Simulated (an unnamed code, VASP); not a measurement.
# SiHg2: VASP beside the unnamed code, part 2 of 2

Aim: how closely do two programs agree when they are given the same cell, functional and k mesh? The cell is generated by rule, not measured, and may not be a known phase. The cell comes out of the VASP series on this material, whose earlier steps may have relaxed, scaled or displaced it; both programs get it as it stands.

VASP 6.6.1 and the unnamed code.

So far. Step 2 (VASP: band structure, PBEsol, spin-orbit coupling): The run ends at a pressure of 38.04 GPa.

The structure was built from a prototype and need not be the compound's stable phase.

### Step 3. The unnamed code: band structure, PBEsol, spin-orbit coupling

Level of this step: the unnamed code beside VASP: Kohn-Sham DFT, plane waves, PBEsol, spin-orbit coupling (unnamed code).

The unnamed code runs on its fully relativistic PAW (standard-fr) files.

The same cell, functional, mesh and smearing now go to the unnamed code, which takes its cutoff from its data sets.

File input.yaml:

```yaml
crystal:
  lattice:
    - [0.0, 2.92578, 2.92578]
    - [2.92578, 0.0, 2.92578]
    - [2.92578, 2.92578, 0.0]
  atoms:
    - { symbol: Si, position: [0.0, 0.0, 0.0] }
    - { symbol: Hg, position: [0.25, 0.25, 0.25] }
    - { symbol: Hg, position: [0.75, 0.75, 0.75] }
hamiltonian:
  xc: pbesol
  pseudopotentials: { kind: paw_fr }
magnetization:
  noncollinear: true
  spin_orbit: true
kpoints:
  mp_grid: { grid: [8, 8, 8] }
  band_path:
    path:
      - [0.0, 0.0, 0.0]
      - [0.16667, 0.0, 0.16667]
      - [0.33333, 0.0, 0.33333]
      - [0.5, 0.0, 0.5]
      - [0.5, 0.08333, 0.58333]
      - [0.5, 0.18333, 0.68333]
      - [0.5, 0.25, 0.75]
      - [0.45, 0.3, 0.75]
      - [0.40833, 0.34167, 0.75]
      - [0.35, 0.35, 0.7]
      - [0.225, 0.225, 0.45]
      - [0.075, 0.075, 0.15]
      - [0.03333, 0.03333, 0.03333]
      - [0.23333, 0.23333, 0.23333]
      - [0.4, 0.4, 0.4]
      - [0.51667, 0.46667, 0.51667]
      - [0.55833, 0.38333, 0.55833]
      - [0.60833, 0.28333, 0.60833]
      - [0.60833, 0.25, 0.64167]
      - [0.55833, 0.25, 0.69167]
      - [0.51667, 0.25, 0.73333]
      - [0.5, 0.3, 0.7]
      - [0.5, 0.38333, 0.61667]
      - [0.5, 0.48333, 0.51667]
      - [0.475, 0.475, 0.55]
      - [0.425, 0.425, 0.65]
      - [0.38333, 0.38333, 0.73333]
      - [0.59167, 0.18333, 0.59167]
      - [0.55, 0.1, 0.55]
      - [0.5, 0.0, 0.5]
    npoints: 1
scf:
  occupations: { method: gaussian, width: 0.02 }
  n_extra_bands: 14
output:
  forces: true
  stress: true
  eigenvalues: true
  write_density: true
  write_potential: true
  elf: true
  volumetric_format: npy
```

On the command line:

```console
dft run input.yaml --threads 2 --pin off --max-ram 4608MiB --backend cpu --events-out ev --progress --plain --runs-dir out
```

Numbers of over 12 decimals in the logs are rounded to 6 here.

What it wrote:

```text
scf.n_extra_bands = 14 over 44 filled bands (N_el = 44.0): the run solves 58 bands
Engine: dft, aarch64-unknown-linux-gnu
Pseudopotentials: kind: paw_fr
Pseudopotential: Si, paw_fr, valence charge 4, recommended cutoff 420 eV (normal), Si.paw#standard-fr
Pseudopotential: Hg, paw_fr, valence charge 20, recommended cutoff 420 eV (normal), Hg.paw#standard-fr
Functional definition: PBEsol
  exchange = pbesol_x
  correlation = pbesol_c
non-collinear run that drives no moment, with spin-orbit: no starting moment large enough to seed its density (crystal.atoms[].spin), no starting occupations that ask for one, no magnetisation constraint and no magnetic field, so the semilocal B_xc is pinned to zero
Crystal: 3 atoms, lattice volume = 50.090 Å³
Basis set: ecut = 420 eV, 941 PW (Γ), exchange–correlation on 60×60×60 points (8 copies of the dense FFT grid, shifted against one another)
Bands: 58, of which v1, the nominal top of the filled ones, is band 44 counted from 1 (43 counted from 0)
Symmetry: 48 space group operations + 48 with time reversal
Magnetic group: BNS 225.117 (UNI 1619), of the structure as read, at distance tolerance 3.7e-5 Å
k-points: 29 of 512
Projection manifold: j_resolved (fully-relativistic pseudo-atomic orbitals)
Non-local potential: Si, projectors of the file, l = 0: 2, l = 1: 4, l = 2: 4
Non-local potential: Hg, projectors of the file, l = 0: 3, l = 1: 4, l = 2: 4, l = 3: 2
PAW form: soft (Blöchl's): semilocal exchange-correlation on the pseudo side does not see the compensation charge
PAW frozen core: Si, regenerated for the run's functional, and the local potential with it (the file was generated under x = pbe(κ = 0.804, μ = 0.219515), c = pbe(β = 0.066725))
PAW frozen core: Hg, regenerated for the run's functional, and the local potential with it (the file was generated under x = pbe(κ = 0.804, μ = 0.219515), c = pbe(β = 0.066725))
PAW one-centre angular grid: Si, 110 points (default); XC on 64 Gauss nodes
PAW one-centre angular grid: Hg, 590 points (default); XC on 64 Gauss nodes
Initial density: superposition of atomic densities (chi_scale 0.1, normalization cell, long waves kept (reshape's long-wave potential 0.00 eV rms))
Initial wavefunctions: pseudopotential atomic-orbital guess
Functional: x = pbesol(κ = 0.804, μ = 0.123457), c = pbesol(β = 0.046)
SCF iter   1: F=—  HF=-28036.088925 eV  |F-HF|=—  |Δ(HF+E_count)|=         —  Δρ=6.20e-2  dr2=2.78e0  dr2_m=0.00e0 (ungated)  ethr=3.10e-3  |M|=0.00e0 ∫|m|=0.00e0 μB  |m|>n=0.0e0 m-floor=0.0e0 τ_xc=0.0e0  β_m=0.30  ⟨swp⟩=6.2  Hψ=3719  notcnv=0  defer=66
preconditioner: auto → none  [insulator: Δε(μ)=0.032 eV  Ē_g=12.805 eV  σ=0.020 eV  W_gap=0.60  n_scr=14 (ndim 8)  ℏωp=27.8 eV  f_vac=0.012  D(μ)=1.03/eV (n_scr^D=8)  ε∞_Penn≈5.7]
SCF iter   2: F=—  HF=-28035.260925 eV  |F-HF|=—  |Δ(HF+E_count)|=   8.28e-1  Δρ=2.11e-2  dr2=2.07e-1  dr2_m=0.00e0 (ungated)  ethr=3.10e-3  |M|=0.00e0 ∫|m|=0.00e0 μB  |m|>n=0.0e0 m-floor=0.0e0 τ_xc=0.0e0  β_m=0.35  ⟨swp⟩=2.4  Hψ=1429  notcnv=0  defer=224
SCF iter   3: F=—  HF=-28035.195239 eV  |F-HF|=—  |Δ(HF+E_count)|=   6.57e-2  Δρ=9.77e-3  dr2=2.29e-2  dr2_m=0.00e0 (ungated)  ethr=4.70e-4  |M|=0.00e0 ∫|m|=0.00e0 μB  |m|>n=0.0e0 m-floor=0.0e0 τ_xc=0.0e0  β_m=0.57  ⟨swp⟩=2.2  Hψ=1171  notcnv=0  defer=230
SCF iter   4: F=—  HF=-28035.184001 eV  |F-HF|=—  |Δ(HF+E_count)|=   1.12e-2  Δρ=5.65e-4  dr2=8.32e-5  dr2_m=0.00e0 (ungated)  ethr=5.21e-5  |M|=0.00e0 ∫|m|=0.00e0 μB  |m|>n=0.0e0 m-floor=0.0e0 τ_xc=0.0e0  β_m=0.60  ⟨swp⟩=2.0  Hψ=1318  notcnv=0  defer=230
SCF iter   5: F=—  HF=-28035.183986 eV  |F-HF|=—  |Δ(HF+E_count)|=   1.51e-5  Δρ=1.65e-4  dr2=4.66e-6  dr2_m=0.00e0 (ungated)  ethr=1.89e-7  |M|=0.00e0 ∫|m|=0.00e0 μB  |m|>n=0.0e0 m-floor=0.0e0 τ_xc=0.0e0  β_m=0.76  ⟨swp⟩=2.1  Hψ=1166  notcnv=0  defer=230
SCF iter   6: F=-28035.183987 eV  HF=-28035.183987 eV  |F-HF|=3.75e-8  |Δ(HF+E_count)|=   9.91e-7  Δρ=9.18e-6  dr2=4.75e-8  dr2_m=0.00e0 (ungated)  ethr=2.27e-10  |M|=0.00e0 ∫|m|=0.00e0 μB  |m|>n=0.0e0 m-floor=0.0e0 τ_xc=0.0e0  ⟨swp⟩=13.2  Hψ=6475  notcnv=0
SCF 1 converged in 6 iterations: F = -28035.183987 eV  dr2 = 4.75e-8
  greatest PAW one-centre occupation: 1.000 electrons in one spin orbital (limit 2), on the Hg atom at site 2 (counted from 0), in its partial waves of l = 0
NSCF: frozen V_eff on 30 k-points
SCF converged after 6 iterations
Magnetization: |M| = 0.0000 μB,  M = (+0.0000, +0.0000, +0.0000) μB
Absolute magnetization: 0.0000 μB (∫|m|)
  site 0: m = (+0.0000, +0.0000, +0.0000) μB, |m| = 0.0000 μB  (R = 1.05 Å)
  site 1: m = (+0.0000, +0.0000, +0.0000) μB, |m| = 0.0000 μB  (R = 1.05 Å)
  site 2: m = (+0.0000, +0.0000, +0.0000) μB, |m| = 0.0000 μB  (R = 1.05 Å)
Free energy (F): -28035.183987 eV
Harris-Foulkes:  -28035.183987 eV  (|F-HF|=3.75e-8)
Internal energy: -28035.183896 eV  (E = F + TS)
E sigma→0 (E₀):  -28035.183942 eV
Entropy (-TS):   -0.000091 eV (-0.030 meV/atom)
Fermi energy:    18.861689 eV
--- Per-component energies (eV) ---
  E_band       = -655.650166
  E_kinetic    = 1264.442787
  E_local      = -4979.086295  (includes V_loc(G=0)·N_el)
  E_nonlocal   = 143.465896
  E_hartree    = 2184.919907
  E_xc         = -502.247830
  E_vxc        = -583.124387  (∫ρ·V_xc dr)
  E_paw        = -20155.706455  (= ΣΔE_a)
  E_vpaw       = -871.204639  (= ΣTr[D̂ρ^β])
  E_aug_tail   = 0.001679  (compensation charges beyond the density's cutoff)
  E_ewald      = -5991.674075
  E_core_change = 0.700490  (= ΣΔE_core)
  E_smearing   = -0.000091  (= −TS)
  E_closure    = -0.000000  (closes the sum)
  Σ components = -28035.183987   (vs F -28035.183987, Δ=0.00e0)
--- Forces (eV/Å), atoms counted from 1 ---
  atom   1  Si     0.00000000     0.00000000    -0.00000000
  atom   2  Hg     0.00000000    -0.00000000     0.00000000
  atom   3  Hg     0.00000000    -0.00000000    -0.00000000
  max |Σ_I F_I| component: 3.24e-17 eV/Å
--- Stress (GPa, compression-positive) ---
       36.054523       0.000000       0.000000
        0.000000      36.054523       0.000000
        0.000000       0.000000      36.054523
  P = ⅓ Tr σ = 36.0545 GPa (360.545 kbar)
--- Band table (eV; the first three rows and the last of 29) ---
  k-point 0: bands = [... 40 lower, 19.3299, 19.3299, 20.3780, 20.3780, 20.5946, 20.5946, 20.5946, 20.5946, ... 10 higher]
  k-point 1: bands = [... 40 lower, 18.9693, 18.9693, 19.4792, 19.4792, 19.8365, 19.8365, 20.7131, 20.7131, ... 10 higher]
  k-point 2: bands = [... 40 lower, 18.8161, 18.8161, 19.1270, 19.1270, 19.3094, 19.3094, 21.1249, 21.1249, ... 10 higher]
  k-point 28: bands = [... 40 lower, 13.6985, 13.6985, 13.8959, 13.8959, 21.8222, 21.8222, 21.8245, 21.8245, ... 10 higher]
```

The job ended after 26 s (2 threads of Arm Neoverse N1, shared host; peak memory 0.49 GiB).

### Step 4. Side by side

Known differences besides the PAW data sets themselves: spin-orbit coupling enters by fully relativistic files in the unnamed code and inside the spheres in VASP; the data sets hold 44 valence electrons in the unnamed code (fully relativistic PAW (standard-fr) files) and 28 in VASP; the cutoff is 420 eV in the unnamed code and 400 eV in VASP; the unnamed code makes its cores anew for this functional, VASP keeps those of its PBE data sets. Total energies have different zeros and are not compared.

The two programs side by side:

```tsv
quantity	unnamed code	VASP	difference
pressure (GPa)	36.05	38.04	-1.99
```

Levels from 3 eV below to 2 eV above the Fermi level differ by 40 meV r.m.s. and 141 meV at most; each VASP level is matched to the nearest of the unnamed code, which flatters the figure a little. The unnamed code's pressure holds a Pulay correction of 0.06 GPa; VASP's holds none.

### Step 5. Further runs

The difference is large enough to ask for its cause, so further runs change the set-up of one program at a time, as the table lists.

```tsv
run	difference in pressure (GPa)
as above	-2.0
cores kept as stored, as VASP does, whose cores stay as stored	-1.9
The unnamed code's larger PAW set (cutoff 1000 eV)	-2.0
norm-conserving potentials (cutoff 898 eV)	-2.0
```

Wall times of the further runs, in the table's order: the unnamed code 24 s, the unnamed code 90 s and the unnamed code 75 s, on 2 threads of Arm Neoverse N1, shared host.

### Step 6. Results

```json
{"difference in pressure (band structure, PBEsol, spin-orbit coupling)": "-2.0 GPa"}
```

The difference in pressure is -2.0 GPa (band structure, PBEsol, spin-orbit coupling), beyond the 1 GPa picked in this series as the mark of a large difference. For band structure, PBEsol, spin-orbit coupling: no further run halves the difference in pressure; only the unnamed code's side was varied, and the unnamed code's runs with other potentials lie closer to each other than to VASP, which for this quantity points to VASP's side; this was not tested here. Differences of this kind measure data sets and numerical settings, not the functional's error against experiment.

[Lines on the potential files, build, host, timing and source positions are cut from VASP's logs without a mark.]

[Logs are printed without paths, hosts, clocks, repeated set-up lines and the standing remarks that a program may print on its own settings, such as how far it seeks lower states.]

[Hosts, paths, dates, database ids (printed as entryN), source tags and the programs' standing remarks are cut or masked in the printed files.]
